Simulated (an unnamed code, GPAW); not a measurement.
# What relaxation does to the transmission of 10 junctions

A junction put together from bond lengths is quick to compute. How far is its transmission from that of the relaxed structure, and is geometry or basis the larger error?

**Method.** Relaxation with plane waves (unnamed code, PBE, force components under 0.03 eV/Å), lead ends held. Transmission: GPAW 26.7.0 in a basis of numerical atomic orbitals with PAW setups; lead and junction are solved self-consistently in repeated cells 9 Å or more across, their Hamiltonian and overlap matrices go into Green's functions with semi-infinite leads (ASE), and T is the Landauer transmission at zero bias, at the junction cell's Fermi level, for one spin or as the mean of both where a run is spin-polarised.

The runs side by side:

```tsv
junction	largest move (Å)	T as built, dzp	T relaxed, dzp	T relaxed, sz
CO in line between two Ti chains	1.39	1.92	0.0492	0.0555
Ir chain with a B atom on top of one atom	1.30	3.77	2.16	2.25
BN in line between two Pb chains	1.21	1.38	0.691	0.704
Ga chain with one P atom in line	1.16	1.75	0.181	0.186
benzene-1,4-dithiol between two Pt chains	1.12	0.926	0.354	0.314
propane-1,3-diamine between two Cu chains	1.04	0.00738	0.00107	0.00186
benzoquinonedithiol between two Ir chains	1.01	0.406	0.173	0.0812
Sn chain with a Cu atom bridging one bond	0.72	2.78	2.51	2.44
ethene-1,2-dithiol between two Pd chains	0.63	0.715	0.0999	0.0891
C2 in line between two Pd chains	0.61	2.87	2.43	1.84
```

What this shows: Relaxation raises T in 0 junctions, lowers it in 10 and leaves it within 5 % in 0. The largest change as a ratio is for CO in line between two Ti chains, from 1.92 to 0.0492. Moves over 0.6 Å, in 10 junctions, go beyond an adjustment of bond lengths: chain atoms buckled, a molecule turned or bonds were remade. In 9 of 10 cases the geometry matters more than the step from dzp to the minimal basis. The link between the largest move and the size of the change (r = 0.44) is weak or rests on one or two junctions.

**Limits.** The cell length was held, so a junction may stay under tension or compression; one local minimum was found. An evenly spaced straight chain is an idealisation of an electrode: free chains dimerise or zigzag, and their density of states has sharper edges than a bulk metal's. No run was spin-polarised, so magnetic states weren't tested. Spin-orbit coupling is left out, which matters for the heavier atoms here. Junctions whose dzp lead is shut at the Fermi level or whose end layer misses the lead by over 0.25 eV were left out, as were moves over 1.5 Å.

Wall times in the study that this comes from, which may hold more runs than are used here, on shared hosts:

| program | run | level | formula | atoms | k-mesh | cutoff | hardware | runs | wall time |
| --- | --- | --- | --- | --- | --- | --- | --- | --- | --- |
| unnamed code | relaxation of atoms | PBE | Ti16CO; BPb12N | 14 to 18 | 1×1×2 | 420 eV | 4 threads of Intel Xeon Platinum 8375C at 2.90GHz (Ice Lake) | 2 | 2.3 to 3.9 min each |
| unnamed code | relaxation of atoms | PBE | various | 13 to 27 | 1×1×2 to 1×1×3 | 420 eV | 4 threads of Intel Xeon Platinum 8488C (Sapphire Rapids) | 4 | 99 s to 5.2 min each |
| unnamed code | relaxation of atoms | PBE | H2Pt8C3S; Pd8C | 18 to 28 | 1×1×2 | 420 eV | 4 threads of Arm Neoverse V2 | 2 | 4.1 to 8.9 min each |
| unnamed code | relaxation of atoms | PBE | HIr8C3SO | 28 | 1×1×2 | 420 eV | 4 threads of Arm Neoverse V1 | 1 | 6.1 min |
| unnamed code | relaxation of atoms | PBE | HPd8CS | 22 | 1×1×2 | 420 eV | 4 threads of AMD EPYC 9R14 (Zen 4) | 1 | 93 s |

[Logs are printed without paths, hosts, clocks, repeated set-up lines and the standing remarks that a program may print on its own settings, such as how far it seeks lower states.]
